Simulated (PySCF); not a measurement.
Computed with PBE-D3(BJ)/def2-TZVP // r2SCAN-D4/def2-TZVP in PySCF. All species are isolated molecules in the gas phase. One relaxed conformer stands for a flexible species; it need not be the lowest. 

Reference species (SMILES): `F[Si](F)S` (F–Si–S–H torsion 62°) (neutral, multiplicity 2).

```yaml
highest_occupied_spin_orbital: -5.66 eV
```

Changed species: `F[Si](F)O` (H–O–Si–F torsion 178°) (radical fragment; the reference has radical fragment).

### Question
Give the shifts of the highest occupied spin orbital.

### Answer
the highest occupied spin orbital drops by 0.08 eV, to -5.74 eV.
